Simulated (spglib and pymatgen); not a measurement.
**Cs3GeF7 in P4/mbm**

Space group P4/mbm (No. 127); a = b = 8.341 Å, c = 6.251 Å, α = β = γ = 90.00°

```
atom  site  symmetry       x       y       z
----  ----  --------  ------  ------  ------
Cs      4h      m.2m  0.3075  0.1925  0.5000
Cs      2a     4/m..  0.0000  0.0000  0.0000
Ge      2d      m.mm  0.0000  0.5000  0.0000
F       2b     4/m..  0.5000  0.5000  0.5000
F       8k       ..m  0.1080  0.3920  0.2065
F       4g      m.2m  0.3467  0.1533  0.0000
```

Task: Generate every atomic position in the conventional cell.

Result: 22 atoms, in fractional coordinates:

```tsv
atom	x	y	z
Cs	0.1925	0.6925	0.5000
Cs	0.3075	0.1925	0.5000
Cs	0.6925	0.8075	0.5000
Cs	0.8075	0.3075	0.5000
Cs	0.0000	0.0000	0.0000
Cs	0.5000	0.5000	0.0000
Ge	0.0000	0.5000	0.0000
Ge	0.5000	0.0000	0.0000
F	0.0000	0.0000	0.5000
F	0.5000	0.5000	0.5000
F	0.1080	0.3920	0.2065
F	0.1080	0.3920	0.7935
F	0.3920	0.8920	0.2065
F	0.3920	0.8920	0.7935
F	0.6080	0.1080	0.2065
F	0.6080	0.1080	0.7935
F	0.8920	0.6080	0.2065
F	0.8920	0.6080	0.7935
F	0.1533	0.6533	0.0000
F	0.3467	0.1533	0.0000
F	0.6533	0.8467	0.0000
F	0.8467	0.3467	0.0000
```

The structure is the DFT-relaxed one (GGA, GGA+U or r2SCAN) of Materials Project entry mp-17973. By spglib and pymatgen, symprec 0.01 Å.
